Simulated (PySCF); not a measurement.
Gas-phase reaction: SnCl2 + 4 F → SnF4 + 2 Cl

Method: PySCF energies plus ideal-gas RRHO corrections (1 bar). † marks an energy on the PBE0/def2-TZVP geometry and frequencies. MP2 freezes the core. Open shells (unrestricted): F (multiplicity 2, electronic degeneracy 6), Cl (multiplicity 2, electronic degeneracy 6); the rest are closed-shell singlets. Spin-orbit splitting is ignored; it lowers the true energy and changes the entropy of F, Cl. Sn: scalar-relativistic def2 core potential, no spin-orbit coupling. MP2 isn't extrapolated to the basis-set limit; its ΔH°(298 K) is -956.7 kJ in def2-SVP and -978.9 kJ in def2-TZVPP. The harmonic model lacks anharmonicity and excited electronic states, which grow with temperature; levels with a mode under 35 cm⁻¹ are left out. Soft modes under 120 cm⁻¹ make the harmonic entropy rough for SnCl2.

```
level               ΔE electronic, kJ  ΔH°(298 K), kJ  ΔS°(298 K), J/K  ΔG°(1400 K), kJ
------------------  -----------------  --------------  ---------------  ---------------
BLYP/def2-TZVP†                  -944            -935             -287             -533
M06-2X/def2-TZVP†                -950            -940             -287             -539
MP2/def2-SVP†                    -966            -957             -287             -555
MP2/def2-TZVPP†                  -989            -979             -287             -577
PBE/def2-TZVP†                   -963            -953             -287             -551
r2SCAN/def2-TZVP†                -926            -917             -287             -515
ωB97M-V/def2-TZVP†               -921            -911             -287             -509
ωB97X-V/def2-TZVP†               -939            -930             -287             -528
```
ΔH° is lowest at MP2/def2-TZVPP† and highest at ωB97M-V/def2-TZVP†. No reference value is set beside these.
